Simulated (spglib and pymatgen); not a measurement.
Given:

```yaml
crystal:
  lattice:
    - [-2.22757, 2.22757, 15.64857]
    - [2.22757, -2.22757, 15.64857]
    - [2.22757, 2.22757, -15.64857]
  atoms:
    - { symbol: Ce, position: [0.79991, 0.79991, 0.00000] }
    - { symbol: Ce, position: [0.20009, 0.20009, 0.00000] }
    - { symbol: Ce, position: [0.59564, 0.59564, 0.00000] }
    - { symbol: Ce, position: [0.40436, 0.40436, 0.00000] }
    - { symbol: Ce, position: [0.00000, 0.00000, 0.00000] }
    - { symbol: Sb, position: [0.90022, 0.90022, 0.00000] }
    - { symbol: Sb, position: [0.09978, 0.09978, 0.00000] }
    - { symbol: Sb, position: [0.30148, 0.30148, 0.00000] }
    - { symbol: Sb, position: [0.69852, 0.69852, 0.00000] }
    - { symbol: As, position: [0.50000, 0.50000, 0.00000] }
```

Task: Reduce this cell to its standard setting and name the space group.

Result: Tetragonal, point group 4/mmm, Pearson symbol tI20; the primitive cell holds 10 atoms. Sites, in one of the equivalent choices of origin:

Space group I4/mmm (No. 139); a = 4.455 Å, b = 4.455 Å, c = 31.297 Å, α = 90.00°, β = 90.00°, γ = 90.00°

```json
[
 {"atom": "Ce", "site": "4e", "symmetry": "4mm", "x": "0.0000", "y": "0.0000", "z": "0.2001"},
 {"atom": "Ce", "site": "4e", "symmetry": "4mm", "x": "0.0000", "y": "0.0000", "z": "0.4044"},
 {"atom": "Ce", "site": "2a", "symmetry": "4/mmm", "x": "0.0000", "y": "0.0000", "z": "0.0000"},
 {"atom": "Sb", "site": "4e", "symmetry": "4mm", "x": "0.0000", "y": "0.0000", "z": "0.0998"},
 {"atom": "Sb", "site": "4e", "symmetry": "4mm", "x": "0.0000", "y": "0.0000", "z": "0.3015"},
 {"atom": "As", "site": "2b", "symmetry": "4/mmm", "x": "0.0000", "y": "0.0000", "z": "0.5000"}
]
```

Structure: Materials Project mp-1226992, relaxed with DFT. Analysis: spglib and pymatgen, 0.01 Å.
